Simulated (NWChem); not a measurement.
|  | SMILES | formula | geometry optimised at |
|---|---|---|---|
| A | O1[SiH2]C[Si@H]1O | CH6O2Si2 | B3LYP/6-31G* (spherical d) |
| B | [F][Ga]([I])[I] | GaI2F | PBE0/def2-SVP |
| C | C[Si@@H](F)[SiH2]F | CH6F2Si2 | PBE0/def2-SVP |
| D | [NH]=[Mo](=[NH])([Cl])[Br] | MoN2H2BrCl | PBE0/def2-SVP |

Rank by dipole moment, lowest first, as NWChem gives it at PBE/def2-SVP; def2 core potentials past Kr. Flexible species stand in one conformer each, which need not be the lowest.

B (1.40 D), A (1.93 D), C (2.62 D), D (3.31 D)
